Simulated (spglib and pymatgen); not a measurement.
```cif
data_Ba4Bi4K4O24W4
_chemical_formula_sum 'K4 Ba4 Bi4 W4 O24'
_space_group_name_H-M_alt 'F-43m'
_space_group_IT_number 216
_space_group_name_Hall 'F -4 2 3'
_cell_length_a 8.59878
_cell_length_b 8.59878
_cell_length_c 8.59878
_cell_angle_alpha 90.000
_cell_angle_beta 90.000
_cell_angle_gamma 90.000
loop_
_atom_site_label
_atom_site_type_symbol
_atom_site_symmetry_multiplicity
_atom_site_Wyckoff_symbol
_atom_site_fract_x
_atom_site_fract_y
_atom_site_fract_z
_atom_site_occupancy
K1 K 4 d 0.75000 0.75000 0.75000 1
Ba1 Ba 4 c 0.25000 0.25000 0.25000 1
Bi1 Bi 4 a 0.00000 0.00000 0.00000 1
W1 W 4 b 0.50000 0.50000 0.50000 1
O1 O 24 f 0.00000 0.00000 0.27215 1
```

### Question
With the formal charges K +1, Ba +2, Bi +3, W +6, O -2, give the electrostatic site potentials and the Ewald energy per formula unit.

### Answer
Ewald energy -391.70 eV per KBaBiWO6 (-37793 kJ/mol). Potentials: K (4d) -11.62 V, Ba (4c) -17.47 V, Bi (4a) -31.19 V, W (4b) -59.90 V, O (24f) 23.65 V (zero of potential: the cell average). This is the point-charge term alone, without repulsion, polarisation or covalency.

The structure is the DFT-relaxed one (GGA, GGA+U or r2SCAN) of Materials Project entry mp-1520614. Analysis: spglib and pymatgen, 0.01 Å.
